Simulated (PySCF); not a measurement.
Gas-phase reaction: In₂O + 2 NF₃ → 2 InF + N₂O + 2 F₂

Method: PySCF energies plus ideal-gas RRHO corrections (1 bar). † marks an energy on the PBE0/def2-TZVP geometry and frequencies. CCSD(T) freezes the core. All species are closed-shell singlets. B3LYP is the form with VWN-RPA correlation. In: scalar-relativistic def2 core potential, no spin-orbit coupling. CCSD(T) isn't extrapolated to the basis-set limit; its ΔH°(298 K) is -65.4 kJ in def2-SVP and -34.0 kJ in def2-TZVPP. The harmonic model lacks anharmonicity and excited electronic states, which grow with temperature; levels with a mode under 35 cm⁻¹ are left out. Soft modes under 120 cm⁻¹ make the harmonic entropy rough for In₂O. Warning, large T1 diagnostic: In₂O (CCSD(T)/def2-TZVPP†).

ΔH° and ΔS° at 298 K: B3LYP/def2-TZVP† -45 kJ, 271 J/K; CCSD(T)/def2-SVP† -65 kJ, 271 J/K; CCSD(T)/def2-TZVPP† -34 kJ, 271 J/K; HF/def2-TZVP† -35 kJ, 271 J/K; M06-2X/def2-TZVP† 3 kJ, 271 J/K.

Question: With the heat capacities included, give log10 K (1 bar) at 600, 800, 1400, 1800, 2000 K from B3LYP/def2-TZVP†, CCSD(T)/def2-SVP†, CCSD(T)/def2-TZVPP†, HF/def2-TZVP†, M06-2X/def2-TZVP†.

Answer: 
```
T (K)  B3LYP/def2-TZVP†  CCSD(T)/def2-SVP†  CCSD(T)/def2-TZVPP†  HF/def2-TZVP†  M06-2X/def2-TZVP†
-----  ----------------  -----------------  -------------------  -------------  -----------------
600                18.1               19.8                 17.1           17.2               13.9
800                17.0               18.3                 16.3           16.3               13.9
1400               15.5               16.3                 15.1           15.1               13.7
1800               15.0               15.6                 14.7           14.7               13.6
2000               14.8               15.3                 14.5           14.5               13.5
```
